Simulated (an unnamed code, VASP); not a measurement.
# Cross-check of GeBrCl (1T-GeClBr, 1 layer) between VASP and the unnamed code, part 2 of 2

Aim: how closely do two programs agree when they are given the same cell, functional and k mesh? Of the first pair: The structure shown is the start of the unnamed-code relaxation below; VASP solves that cell, so the two are compared at the walk's first step.

VASP 6.6.1 and the unnamed code.

So far: Starting point; the unnamed code: relaxation, PBE; VASP: single point, PBE, start cell, pair 1.

### Step 3. VASP: single point, PBE, start cell, pair 1 (continued)

Level of this step: PBE; plane waves and PAW (Br, Ge_d, Cl) (VASP).

Numbers of over 12 decimals in the logs are rounded to 6 here.

OUTCAR, selected parts (step 3):

```text
ion  position               nearest neighbor table
   1  0.667  0.333  0.446-   2 2.36   2 2.36   2 2.36
   2  0.000  0.000  0.506-   3 2.18   3 2.18   3 2.18   1 2.36   1 2.36   1 2.36
   3  0.333  0.667  0.554-   2 2.18   2 2.18   2 2.18

  LATTYP: Found a hexagonal cell.
 ALAT       =     3.1636400000
 C/A-ratio  =     7.8025609741

 Subroutine GETGRP returns: Found  6 space group operations
 (whereof  6 operations were pure point group operations)

The static configuration has the point symmetry C_3v.

 Found     19 irreducible k-points:

   k-points           NKPTS =     19   k-points in BZ     NKDIM =     19   number of bands    NBANDS=     20

   dimension x,y,z NGX =    24 NGY =   24 NGZ =  168
   dimension x,y,z NGXF=    48 NGYF=   48 NGZF=  336

   ENCUT  =  410.0 eV  30.13 Ry    5.49 a.u.   5.22  5.22 40.75*2*pi/ulx,y,z

   NELECT =      28.0000    total number of electrons

 k-points in reciprocal lattice and weights: Automatic mesh
   0.00000000  0.00000000  0.00000000       0.007
   0.08333333 -0.00000000  0.00000000       0.042
   0.16666667 -0.00000000  0.00000000       0.042
   0.25000000  0.00000000  0.00000000       0.042
   0.33333333 -0.00000000  0.00000000       0.042
   0.41666667 -0.00000000  0.00000000       0.042
   0.50000000  0.00000000  0.00000000       0.021
   0.08333333  0.08333333  0.00000000       0.042
   0.16666667  0.08333333  0.00000000       0.083
[...]
0.33333333  0.25000000  0.00000000       0.083
   0.33333333  0.33333333  0.00000000       0.014

 dipolmoment           0.000000      0.000000     -0.014917 electrons x Angstroem

 average (electrostatic) potential at core
       1 -68.4398       2 -80.8388       3 -99.2496

 E-fermi :   0.6950

 k-point     1 :       0.0000    0.0000    0.0000
  band No.  band energies     occupation
    ...
     10      -6.0724      2.00000
     11      -6.0724      2.00000
     12      -3.5978      2.00000
     13      -3.5978      2.00000
     14      -0.6422      2.00000
     15       1.3230      0.00001
     16       2.1874      0.00000
     17       2.4218      0.00000
     18       2.4218      0.00000
     19       2.5077      0.00000
    ...

 k-point     2 :       0.0833   -0.0000    0.0000
  band No.  band energies     occupation
    ...
     10      -6.4184      2.00000
     11      -6.2315      2.00000
     12      -4.3067      2.00000
     13      -3.6945      2.00000
     14      -0.2820      2.00000
     15       1.6852      0.00000
     16       2.0468      0.00000
     17       2.3796      0.00000
     18       2.6625      0.00000
     19       2.8651      0.00000
    ...

 k-point     3 :       0.1667   -0.0000    0.0000
  band No.  band energies     occupation
    ...
     10      -6.6243      2.00000
     11      -6.3086      2.00000
     12      -5.6801      2.00000
     13      -3.9468      2.00000
     14      -0.1791      2.00000
     15       1.6096      0.00000
     16       2.5452      0.00000
     17       2.8907      0.00000
     18       3.2214      0.00000
     19       3.3711      0.00000
    ...

  Total       23.7237004     23.7237072     17.2429869      0.0000000      0.0000000      0.0000000
  in kB      177.6494937    177.6495445    129.1201558      0.0000000      0.0000000      0.0000000
  external PRESSURE =     161.4730647 kB  Pullay stress =       0.0000000 kB

  energy-cutoff  :      410.00
  volume of cell :      213.96
      direct lattice vectors                 reciprocal lattice vectors
     3.163640000  0.000000000  0.000000000     0.316091591  0.182495539  0.000000000
    -1.581820000  2.739793000  0.000000000     0.000000000  0.364991078  0.000000000
     0.000000000  0.000000000 24.684494000     0.000000000  0.000000000  0.040511262

 POSITION                                       TOTAL-FORCE (eV/Angst)
 -----------------------------------------------------------------------------------
      1.58182      0.91326     11.00000         0.000000      0.000000     -5.941774
      0.00000      0.00000     12.49445         0.000000      0.000000     -1.156489
      0.00000      1.82653     13.68449        -0.000000     -0.000000      7.098264
 -----------------------------------------------------------------------------------
    total drift:                               -0.000000      0.000712     -0.000533

  FREE ENERGIE OF THE ION-ELECTRON SYSTEM (eV)
  ---------------------------------------------------
  free  energy   TOTEN  =        -4.3587742391 eV

  energy  without entropy=       -4.3587741322  energy(sigma->0) =       -4.35877419

 vacuum level on the upper side and lower side of the slab         2.690         3.002

 total charge
# of ion       s       p       d       tot
------------------------------------------
    1        1.633   3.326   0.107   5.066
    2        1.467   1.091  10.274  12.832
    3        1.632   3.609   0.000   5.241
--------------------------------------------------
tot          4.732   8.026  10.381  23.139

[... 3 further parts left out ...]
```

### Step 4. Side by side

Known differences besides the potentials themselves: the cutoff is 420 eV in the unnamed code and 410 eV in VASP. Total energies have different zeros and are not compared.

Forces (eV/Å; atoms numbered as in POSCAR):

| atom | unnamed code x, y, z | VASP x, y, z |
| --- | --- | --- |
| Br1 | 0.000, 0.000, -5.929 | 0.000, 0.000, -5.942 |
| Ge2 | 0.000, 0.000, -1.135 | 0.000, 0.000, -1.156 |
| Cl3 | 0.000, 0.000, 7.065 | 0.000, 0.000, 7.098 |

The forces differ by 14 meV/Å r.m.s., which is 0.4 % of the r.m.s. force of 3.110 eV/Å (both taken over all components). Where the cell holds vacuum, a pressure given here is an average over it and none of the material.

### Step 5. The unnamed code: relaxation, PBE

This run makes the geometry at which the two programs are then compared.

The structure compared here is the end of the unnamed-code relaxation.

This is the run of step 2 again, met here at its other cell.

### Step 6. VASP: single point, PBE, cell relaxed in part, pair 2

The same cell, functional, mesh and smearing now go to VASP, with its own data sets.

The input, INCAR:

```
SYSTEM = GeBrCl
PREC = Accurate
ENCUT = 500
EDIFF = 1E-06
NELM = 120
ISMEAR = -1
SIGMA = 0.05
LREAL = .FALSE.
ALGO = Normal
GGA = PE
NBANDS = 20
LORBIT = 11
LWAVE = .FALSE.
LCHARG = .FALSE.
ISIF = 2
LDIPOL = .TRUE.
IDIPOL = 3
DIPOL = 0.5 0.5 0.502
LVHAR = .TRUE.
LASPH = .TRUE.
GGA_COMPAT = .FALSE.
EFERMI = MIDGAP
NELMDL = -8
```

The input, POSCAR:

```
GeBrCl
1.0
    4.0083407664      0.0000000000      0.0000000000
   -2.0041703832      3.4713249308      0.0000000000
    0.0000000000      0.0000000000     24.6844938982
Br Ge Cl
1 1 1
Direct
    0.6666666667      0.3333333333      0.4384344821
    0.0000000000      0.0000000000      0.5050241084
    0.3333333333      0.6666666667      0.5627075258
```

The input, KPOINTS:

```
Automatic mesh
0
Gamma
12 12 1
0 0 0
```

PAW data sets: Br, Ge_d and Cl (PBE family, release 64).

Command:

```
$ mpirun -np 1 vasp_std
```

The log of the run:

```text
[... set-up lines as in an earlier step ...]
 entering main loop
       N       E                     dE             d eps       ncg     rms          rms(c)
DAV:   1     0.213143203085E+03    0.21314E+03   -0.11462E+04   880   0.120E+03
DAV:   2     0.236155130379E+02   -0.18953E+03   -0.18355E+03  1092   0.237E+02
DAV:   3    -0.894303970146E+01   -0.32559E+02   -0.32395E+02   928   0.114E+02
DAV:   4    -0.103052672563E+02   -0.13622E+01   -0.13570E+01   980   0.311E+01
[...]
DAV:  21    -0.100061645333E+02   -0.36373E-05   -0.91664E-08   700   0.157E-03    0.438E-04
DAV:  22    -0.100061668028E+02   -0.22694E-05   -0.74163E-08   764   0.124E-03    0.194E-04
DAV:  23    -0.100061676602E+02   -0.85741E-06   -0.12157E-08   588   0.637E-04
   1 F= -.10006168E+02 E0= -.10006168E+02  d E =-.572664E-11
```

Parts of OUTCAR (step 6):

```text
  Total       -0.0436545     -0.0436545     -0.0214017     -0.0000000      0.0000000      0.0000000
  in kB       -0.2036364     -0.2036364     -0.0998331     -0.0000000      0.0000000      0.0000000
  external PRESSURE =      -0.1690353 kB  Pullay stress =       0.0000000 kB

 POSITION                                       TOTAL-FORCE (eV/Angst)
 -----------------------------------------------------------------------------------
      2.00417      1.15711     10.82253         0.000000     -0.000000     -0.004326
      0.00000      0.00000     12.46626         0.000000      0.000000      0.002508
     -0.00000      2.31422     13.89015        -0.000000     -0.000000      0.001819
 -----------------------------------------------------------------------------------
    total drift:                                0.000000     -0.000000      0.001703

  FREE ENERGIE OF THE ION-ELECTRON SYSTEM (eV)
  ---------------------------------------------------
  free  energy   TOTEN  =       -10.0061676602 eV

  energy  without entropy=      -10.0061676602  energy(sigma->0) =      -10.00616766

[... 1 part as in an earlier step ...]

[... 2 further parts left out ...]
[key lines of the parts left out:]
E-fermi :  -3.6789
```

### Step 7. Comparison

What differs besides the data sets and the points named for the pairs above, as far as they apply: the cutoff is 420 eV in the unnamed code and 500 eV in VASP; the unnamed code's pressure holds a Pulay correction, VASP's none. Total energies have different zeros and are not compared.

The two programs side by side:

| quantity | unnamed code | VASP | difference |
| --- | --- | --- | --- |
| pressure (GPa) | -0.01 | -0.02 | +0.01 |
| gap on the k mesh (eV) | 2.523 | 2.523 | 0.000 |

The largest component of a force difference here is 5 meV/Å. A gap on the mesh is an upper bound, since the band edges may lie between its points. Where the cell holds vacuum, a pressure given here is an average over it and none of the material.

### Step 8. Outcome

```yaml
r_m_s_force_difference_single_point_pbe_start_cell_pair_1: 0.45 % of the r.m.s. force
difference_in_gap_on_the_k_mesh_single_point_pbe_cell_relaxed_in_part_pair_2: -3.6e-4 eV
```

**Reading.** The r.m.s. force difference is 0.45 % of the r.m.s. force (single point, PBE, start cell, pair 1), within the 3 % picked in this series as the mark of a large difference. How closely two codes agree says nothing of how well the functional describes the real material.

[Lines on the potential files, build, host, timing and source positions are cut from VASP's logs without a mark.]

[Logs are printed without paths, hosts, clocks, repeated set-up lines and the standing remarks that a program may print on its own settings, such as how far it seeks lower states.]

[Hosts, paths, dates, database ids (printed as entryN), source tags and the programs' standing remarks are cut or masked in the printed files.]

[VASP runs that did not converge can be left out without a line of their own.]
